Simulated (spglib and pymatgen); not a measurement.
This cell was written in a non-standard basis with a shifted origin.

```
Cr3Te4
1.0
   -1.90622    -3.97451    -5.94585
   -7.05273    -2.09216    -1.61615
    0.60315     6.62514     3.24458
Cr Te
3 4
Direct
  0.25836   0.66813   0.80425
  0.22272   0.22243   0.28559
  0.24054   0.94528   0.54492
  0.91099   0.39744   0.42231
  0.58058   0.97191   0.17825
  0.90050   0.91865   0.91159
  0.57009   0.49312   0.66753
```

Q: Find the space group, the conventional cell and the occupied Wyckoff positions.

A: Monoclinic, point group 2/m, Pearson symbol mS14; the primitive cell holds 7 atoms. Sites, in one of the equivalent choices of origin:

Space group C2/m (No. 12); a = 14.2518 Å, b = 4.0026 Å, c = 6.9840 Å, α = γ = 90.00°, β = 118.07°

| atom | site | symmetry | x | y | z |
|---|---|---|---|---|---|
| Cr | 2a | 2/m | 0.0000 | 0.0000 | 0.0000 |
| Cr | 4i | m | 0.2593 | 0.0000 | 0.2772 |
| Te | 4i | m | 0.3667 | 0.0000 | 0.0266 |
| Te | 4i | m | 0.1226 | 0.0000 | 0.4522 |

Structure: Materials Project mp-1078012, relaxed with DFT. By spglib and pymatgen, symprec 0.01 Å.
